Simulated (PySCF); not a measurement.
Zn(Cl)(GeH3) (ClGeH₃Zn), SMILES [Cl][Zn][GeH3].

Geometry optimised at B3LYP-D3(BJ)/def2-SVP. The structure was generated by enumeration; whether it is a known compound was not checked.

Computed with PySCF 2.14.0 with TDA-PBE0/def2-SVPD.

Vertical excitations; the highest root listed may be one member of a degenerate set. Gas-phase values at a fixed geometry. State labels are in the subgroup Cs.

Computed lowest excited states:
```csv
state,symmetry,energy (eV),λ (nm),f,main pairs
S1,A",6.21,200,0.048,HOMO→LUMO+2 (degenerate set)
S2,A',6.21,200,0.048,HOMO→LUMO+1 (degenerate set)
S3,A',6.46,192,0.380,HOMO→LUMO 78 %
S4,A",6.51,190,0.000,"HOMO−1→LUMO+1 50 %, HOMO−2→LUMO+2 50 %"
S5,A",6.52,190,0.049,HOMO−1→LUMO (degenerate set)
S6,A',6.52,190,0.049,HOMO−2→LUMO (degenerate set)
S7,A",6.54,190,0.001,"HOMO−2→LUMO+2, HOMO−1→LUMO+1 (degenerate set)"
S8,A',6.54,190,0.001,"HOMO−2→LUMO+1, HOMO−1→LUMO+2 (degenerate set)"
S9,A',7.13,174,0.407,"HOMO−1→LUMO+2 34 %, HOMO−2→LUMO+1 34 %, HOMO→LUMO 12 %, HOMO−5→LUMO 9 %"
S10,A",7.56,164,0.000,"HOMO−3→LUMO+1 49 %, HOMO−4→LUMO+2 49 %"
T1,A",5.27,235,0,HOMO→LUMO+2 (degenerate set)
T2,A',5.27,235,0,HOMO→LUMO+1 (degenerate set)
T3,A',5.37,231,0,HOMO→LUMO 96 %
T4,A",6.18,201,0,HOMO−1→LUMO 95 %
```
Triplets are in the Tamm–Dancoff approximation.
